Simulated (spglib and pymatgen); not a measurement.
## Sr2GaGeN: one structure

This cell was written in a non-standard basis with a shifted origin.

```xyz
10
Lattice="0.5800 3.3255 2.3317 -12.4237 0.7608 -5.2138 -7.0936 -3.8698 0.0648" Properties=species:S:1:pos:R:3 pbc="T T T"
Ga    -7.3171     0.9127    -0.6643
Ga   -16.9121    -2.2433    -4.6048
Ge    -5.9123     2.9324    -0.2847
Ge   -10.6433     2.9324    -2.7174
N     -8.7764     0.4009     0.4287
N    -14.8729     1.5941    -3.3661
Sr   -14.1165    -1.0336    -3.4159
Sr    -3.9972     0.1056    -0.3389
Sr   -10.1128    -0.2969    -1.8531
Sr    -7.8083    -2.1969     0.2836
```

### Question
Determine the space group and list the independent atoms.

### Answer
Monoclinic, point group 2/m, Pearson symbol mP10; the primitive cell holds 10 atoms. Sites, in one of the equivalent choices of origin:

Space group P2₁/m (No. 11); a = 6.9618 Å, b = 4.1027 Å, c = 8.8156 Å, α = γ = 90.00°, β = 108.57°

| atom | site | symmetry | x | y | z |
|---|---|---|---|---|---|
| Sr | 2e | m | 0.2981 | 0.7500 | 0.0340 |
| Sr | 2e | m | 0.6854 | 0.2500 | 0.3782 |
| Ga | 2e | m | 0.0367 | 0.2500 | 0.7523 |
| Ge | 2e | m | 0.1770 | 0.2500 | 0.2997 |
| N | 2e | m | 0.3236 | 0.2500 | 0.8291 |

Structure: Materials Project mp-867219, relaxed with DFT. Analysis: spglib and pymatgen, 0.01 Å.
